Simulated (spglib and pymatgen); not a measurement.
Total pair distribution g(r) of the ideal crystal, all pairs weighted alike, broadened by a Gaussian of σ = 0.08 Å:

```
r (Å) | g(r)
      2.6 |  0.00
      2.7 |  0.01
      2.8 | # 0.18
      2.9 | ######### 1.12
      3.0 | ############## 1.76
      3.1 | ###### 0.75
      3.2 | ## 0.27
      3.3 | ######## 1.03
      3.4 | ############# 1.59
      3.5 | ############## 1.74
      3.6 | ################### 2.43
      3.7 | ############################## 3.76
      3.8 | ####################### 2.93
      3.9 | ############ 1.53
      4.0 | ###### 0.70
      4.1 | ##### 0.62
      4.2 | ######## 0.97
      4.3 | ##### 0.66
      4.4 | # 0.15
      4.5 | # 0.18
      4.6 | ###### 0.72
      4.7 | ########### 1.39
      4.8 | ########### 1.41
      4.9 | ############ 1.52
      5.0 | ################ 2.05
      5.1 | ########### 1.39
      5.2 | ####### 0.92
      5.3 | ### 0.37
      5.4 | # 0.18
      5.5 | #### 0.46
      5.6 | #### 0.48
      5.7 | # 0.18
      5.8 | ## 0.22
      5.9 | ##### 0.67
      6.0 | ####### 0.89
```

Problem. Which structure gives this pair distribution?
A. Ba5In4Bi5, P4nc (No. 104), a = b = 10.7886 Å, c = 9.1554 Å, α = β = γ = 90.00°
B. BaSrBi3, Pnna (No. 52), a = 15.7409 Å, b = 7.0121 Å, c = 6.8480 Å, α = β = γ = 90.00°
C. Ba3(InP2)2, C2/c (No. 15), a = 14.1256 Å, b = 10.9476 Å, c = 7.1437 Å, α = γ = 90.00°, β = 90.32°
D. Sr5(InBi3)2, Pbam (No. 55), a = 7.9219 Å, b = 24.9467 Å, c = 4.7818 Å, α = β = γ = 90.00°

Solution. A, Ba5In4Bi5, P4nc (No. 104), a = b = 10.7886 Å, c = 9.1554 Å, α = β = γ = 90.00°

Other candidates: Ba3(InP2)2, DFT-relaxed, Materials Project mp-19913; BaSrBi3, DFT-relaxed, Materials Project mp-1214332; Sr5(InBi3)2, DFT-relaxed, Materials Project mp-640825.

The structure is the DFT-relaxed one (GGA, GGA+U or r2SCAN) of Materials Project entry mp-31407. By spglib and pymatgen, symprec 0.01 Å.
